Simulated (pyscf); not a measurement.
Thermochemistry of product channels of `[Cl][Ga]` [singlet] + `[CH3]` [doublet] on the doublet surface, in kcal/mol, from CCSD(T)/def2-TZVPP + ΔMP2(QZVPP) energies (ideal gas, 1 atm, RRHO with modes under 100 cm⁻¹ raised to 100, one conformer, R ln 2 for rigid chiral ones). Optimised with ωB97X-D3(BJ)/def2-SVP in PySCF. MP2 and CC: frozen core, UHF for open shells. ΔMP2 is the change of the MP2 total energy from the triple- to the quadruple-zeta basis.

| products | ΔE | ΔH(298 K) | ΔG(298 K) | ΔG(900 K) |
|---|---|---|---|---|
| `[CH3][Ga][Cl]` [doublet] | -24.0 | -21.3 | -12.9 | +4.1 |
| `[CH3][Ga]` [singlet] + `[Cl]` [doublet] | +45.4 | +46.9 | +48.7 | +52.3 |

The channel to [H₃C–Ga–Cl]• turns unfavourable between 298 and 1200 K (ΔG from -12.9 kcal/mol to +12.2 kcal/mol).

These are energies of the channels, which say nothing of barriers. The CCSD(T) − MP2 part came from the unnamed code, without density fitting, on the same reference. The frozen core leaves the outer d or s,p core shells of the metals and heavy elements correlated in the MP2 and CC values, and def2-TZVPP describes them poorly, which can shift differences by a few kcal/mol. Left out: orbital degeneracy and the spin-orbit lowering of Cl. Elements up to Kr have no core potential and no relativistic terms here.
